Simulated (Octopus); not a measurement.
Octopus 16.4 input:

```
CalculationMode = gs
UnitsOutput = eV_Angstrom
PseudopotentialSet = standard
XCFunctional = lda_x + lda_c_pw
Radius = 4.5*angstrom
Spacing = 0.22*angstrom
MaximumIter = 120
%Coordinates
 "Br" | 0.0000*angstrom | 0.0000*angstrom | 1.1412*angstrom
 "Br" | 0.0000*angstrom | 0.0000*angstrom | -1.1412*angstrom
%
```

End of the output:

```
Running octopus

Version                : 16.4
Configuration options  :  openmp mpi libxc_fxc libxc_kxc
Optional libraries     : libvdwxc metis scalapack

************************** Calculation Mode **************************
Input: [CalculationMode = gs]
**********************************************************************

Input: [SpinComponents = unpolarized]

******************************* Space ********************************
Octopus will run in 3 dimension(s).
Octopus will treat the system as periodic in 0 dimension(s).
**********************************************************************

Input: [AllElectronType = no]
Input: [PseudopotentialSet = standard]
Reading Coordinates from Coordinates block

*** Fatal Error
* Species Br not found in default pseudopotential set. ( PSF )
```

Cause and fix: The chosen PseudopotentialSet has no file for one of the elements. Choose a set that has it, or give it in a Species block.
